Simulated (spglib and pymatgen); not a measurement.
Na$_{2}$H$_{2}$Pd: one structure

Space group I4/mmm (No. 139); a = 3.5258 Å, b = 3.5258 Å, c = 11.2537 Å, α = 90.00°, β = 90.00°, γ = 90.00°

| atom | site | symmetry | x | y | z |
|---|---|---|---|---|---|
| Na | 4e | 4mm | 0.0000 | 0.0000 | 0.3597 |
| H | 4e | 4mm | 0.0000 | 0.0000 | 0.1499 |
| Pd | 2a | 4/mmm | 0.0000 | 0.0000 | 0.0000 |

Problem. List the spots of the zero-order Laue zone for the beam along [101].

Solution. one of each Friedel pair, out to 0.89 1/Å (kinematic intensities, thin crystal, no double diffraction; above 0.5 % of the strongest):

```csv
hkl,g (1/Å),d (Å),I (%)
1 0 -1,0.297,3.365,31
020,0.567,1.763,100
2 0 -2,0.594,1.682,24
1 2 -1,0.640,1.562,14
1 -2 -1,0.640,1.562,14
2 2 -2,0.822,1.217,12
2 -2 -2,0.822,1.217,12
3 0 -3,0.892,1.122,28
```

The structure is the DFT-relaxed one (GGA, GGA+U or r2SCAN) of Materials Project entry mp-23954. By spglib and pymatgen, symprec 0.01 Å.
